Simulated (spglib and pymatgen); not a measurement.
Space group P6/mmm (No. 191); a = b = 5.299 Å, c = 8.606 Å, α = β = 90.00°, γ = 120.00°

```tsv
atom	site	symmetry	x	y	z
Sc	1a	6/mmm	0.0000	0.0000	0.0000
Mn	6i	2mm	0.5000	0.5000	0.2316
Sn	2d	-6m2	0.3333	0.6667	0.5000
Sn	2e	6mm	0.0000	0.0000	0.3303
Ge	2c	-6m2	0.3333	0.6667	0.0000
```

**Question.** List the strongest reflections for Co Kα radiation (λ = 1.79026 Å).

**Answer.** Simulated powder pattern, Co Kα, λ = 1.79026 Å (kinematic, ideal powder, no thermal factors, no anomalous dispersion; the 30 strongest lines at most, above 1 %, up to 2θ = 90°):

| 2θ (°) | I/Imax (%) | hkl |
|---|---|---|
| 11.94 | 22 | (0001) |
| 25.54 | 2.9 | (1 0 -1 1) |
| 33.14 | 27 | (1 0 -1 2) |
| 39.49 | 98 | (1 1 -2 0) |
| 41.40 | 16 | (1 1 -2 1) |
| 43.18 | 65 | (1 0 -1 3) |
| 45.92 | 37 | (2 0 -2 0) |
| 46.75 | 67 | (1 1 -2 2) |
| 49.17 | 22 | (0004) |
| 52.48 | 100 | (2 0 -2 2) |
| 54.71 | 31 | (1 0 -1 4) |
| 54.76 | 13 | (1 1 -2 3) |
| 59.94 | 8.4 | (2 0 -2 3) |
| 64.82 | 8.0 | (1 1 -2 4) |
| 67.48 | 1.6 | (1 0 -1 5) |
| 67.62 | 8.0 | (2 1 -3 2) |
| 71.63 | 18 | (3 0 -3 0) |
| 72.93 | 3.1 | (3 0 -3 1) |
| 74.18 | 26 | (2 1 -3 3) |
| 76.66 | 5.3 | (1 1 -2 5) |
| 76.79 | 15 | (3 0 -3 2) |
| 77.23 | 2.7 | (0006) |
| 81.10 | 1.1 | (2 0 -2 5) |
| 81.66 | 2.1 | (1 0 -1 6) |
| 83.04 | 19 | (2 1 -3 4) |
| 83.09 | 3.9 | (3 0 -3 3) |
| 85.02 | 35 | (2 2 -4 0) |
| 86.26 | 1.1 | (2 2 -4 1) |

Coordinates from mp-1209064 of the Materials Project (computed, not measured). (spglib and pymatgen; tolerance 0.01 Å.)
